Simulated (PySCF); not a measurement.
Gas-phase reaction: ZrOCl2 + 2 Cl + 2 HO2 ⇌ ZrCl4.H2O + 4 O

Computed with PySCF and rigid-rotor harmonic-oscillator thermochemistry at 1 bar. † marks an energy on the PBE0/def2-TZVP geometry and frequencies; other levels use their own. Open shells (unrestricted): Cl (multiplicity 2), HO2 (multiplicity 2), O (multiplicity 3); the rest are closed-shell singlets. Spin-orbit splitting is ignored; it lowers the true energy and changes the entropy of Cl, O. B3LYP is the form with VWN-RPA correlation. Zr: scalar-relativistic def2 core potential, no spin-orbit coupling. Adducts (ZrCl4.H2O) have no counterpoise correction, and HF, PBE, BLYP, B3LYP and PBE0 lack dispersion. ZrOCl2, ZrCl4.H2O: computed as isolated molecules; such fragments, hydroxides, amides, oligomers or adducts are transient or little studied in the gas.

```tsv
level	ΔH°(298 K), kJ
B3LYP/def2-TZVP†	?
M06-2X/def2-TZVP†	148
PBE/def2-SVP	?
PBE/def2-TZVP†	363
PBE0/def2-TZVP	?
r2SCAN/def2-TZVP†	207
LDA/def2-TZVP†	?
ωB97X-V/def2-TZVP†	203
```

**Question.** Complete the blanks.

**Answer.** 
- B3LYP/def2-TZVP†, ΔH°(298 K), kJ: 228
- PBE/def2-SVP, ΔH°(298 K), kJ: 355
- PBE0/def2-TZVP, ΔH°(298 K), kJ: 195
- LDA/def2-TZVP†, ΔH°(298 K), kJ: 513
